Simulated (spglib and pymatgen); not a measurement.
## K5As2Au: a form to analyse

```
K5As2Au
1.0
    5.72640     0.00000     0.00000
   -2.86320     4.95921     0.00000
    0.00000     0.00000    19.28522
K As Au
10 4 2
Direct
  0.33333   0.66667   0.54943
  0.66667   0.33333   0.45057
  0.66667   0.33333   0.04943
  0.33333   0.66667   0.95057
  0.00000   0.00000   0.14730
  0.00000   0.00000   0.85270
  0.00000   0.00000   0.64730
  0.00000   0.00000   0.35270
  0.33333   0.66667   0.75000
  0.66667   0.33333   0.25000
  0.33333   0.66667   0.12089
  0.66667   0.33333   0.87911
  0.66667   0.33333   0.62089
  0.33333   0.66667   0.37911
  0.66667   0.33333   0.75000
  0.33333   0.66667   0.25000
```

Task: Give the reciprocal lattice vectors (with 2π) and the volume of the Brillouin zone.

Result: rows in 1/Å:
```
1.0972  0.6335  0.0000
0.0000  1.2670  0.0000
0.0000  0.0000  0.3258
```

Zone volume 0.4529 Å⁻³.

Task: How many irreducible k-points remain of a Γ-centred 6×6×2 mesh, with time reversal?

Result: 14 of 72.

The structure is the DFT-relaxed one (GGA, GGA+U or r2SCAN) of Materials Project entry mp-8683. Worked out with spglib and pymatgen to 0.01 Å.
